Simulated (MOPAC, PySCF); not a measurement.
H₅BSi₂, SMILES `B[SiH]=[SiH2]`, neutral singlet in the gas phase. 

Cartesian coordinates (Å):
SMILES: [SiH2]=[SiH]B
```xyz
8

B     -1.6948    -0.3333     0.4801
Si    -0.3022     0.7102    -0.3740
Si     1.7100    -0.1086    -0.2199
H     -2.8480    -0.0016     0.4769
H     -1.3588    -1.3486     1.0270
H     -0.4236     1.9987    -1.1194
H      1.9491    -1.3904     0.5028
H      2.9682     0.4738    -0.7735
```
Charge 0, spin multiplicity 1.

All levels are single points at this geometry (PBE-D3(BJ)/def2-TZVP); Pople sets use spherical d functions. Orbital energies aren't observables, and empty levels follow the basis.

```json
[
 {"level": "PBE-D3(BJ)/def2-TZVP in PySCF", "HOMO (eV)": "-5.62", "LUMO (eV)": "-3.69", "gap (eV)": "1.93", "dipole (D)": "1.45", "vertical IE, Delta-SCF (eV)": "8.24"},
 {"level": "B3LYP/3-21G in PySCF", "HOMO (eV)": "-6.19", "LUMO (eV)": "-2.99", "gap (eV)": "3.20", "dipole (D)": "1.18", "vertical IE, Delta-SCF (eV)": "–"},
 {"level": "B3LYP/6-311+G** in PySCF", "HOMO (eV)": "-6.14", "LUMO (eV)": "-3.08", "gap (eV)": "3.06", "dipole (D)": "1.28", "vertical IE, Delta-SCF (eV)": "–"},
 {"level": "B3LYP/6-31G* in PySCF", "HOMO (eV)": "-6.00", "LUMO (eV)": "-2.89", "gap (eV)": "3.12", "dipole (D)": "1.12", "vertical IE, Delta-SCF (eV)": "8.11"},
 {"level": "B3LYP/LANL2DZ in PySCF", "HOMO (eV)": "-6.26", "LUMO (eV)": "-3.06", "gap (eV)": "3.20", "dipole (D)": "1.21", "vertical IE, Delta-SCF (eV)": "–"},
 {"level": "BP86/6-31G* in PySCF", "HOMO (eV)": "-5.61", "LUMO (eV)": "-3.62", "gap (eV)": "1.99", "dipole (D)": "1.22", "vertical IE, Delta-SCF (eV)": "–"},
 {"level": "M06-2X/6-31G* in PySCF", "HOMO (eV)": "-6.93", "LUMO (eV)": "-2.03", "gap (eV)": "4.89", "dipole (D)": "0.99", "vertical IE, Delta-SCF (eV)": "–"},
 {"level": "SVWN5/6-31G* in PySCF", "HOMO (eV)": "-5.63", "LUMO (eV)": "-3.70", "gap (eV)": "1.94", "dipole (D)": "1.32", "vertical IE, Delta-SCF (eV)": "8.42"},
 {"level": "HF/3-21G in PySCF", "HOMO (eV)": "-7.71", "LUMO (eV)": "0.06", "gap (eV)": "7.77", "dipole (D)": "0.91", "vertical IE, Delta-SCF (eV)": "–"},
 {"level": "HF/STO-3G in PySCF", "HOMO (eV)": "-3.73", "LUMO (eV)": "4.97", "gap (eV)": "8.70", "dipole (D)": "1.64", "vertical IE, Delta-SCF (eV)": "–"},
 {"level": "AM1 in MOPAC", "HOMO (eV)": "-8.67", "LUMO (eV)": "-2.22", "gap (eV)": "6.45", "dipole (D)": "0.85", "vertical IE, Delta-SCF (eV)": "–"},
 {"level": "PM3 in MOPAC", "HOMO (eV)": "-8.29", "LUMO (eV)": "-1.97", "gap (eV)": "6.33", "dipole (D)": "1.79", "vertical IE, Delta-SCF (eV)": "–"},
 {"level": "PM6 in MOPAC", "HOMO (eV)": "-7.35", "LUMO (eV)": "-1.96", "gap (eV)": "5.39", "dipole (D)": "1.42", "vertical IE, Delta-SCF (eV)": "–"}
]
```
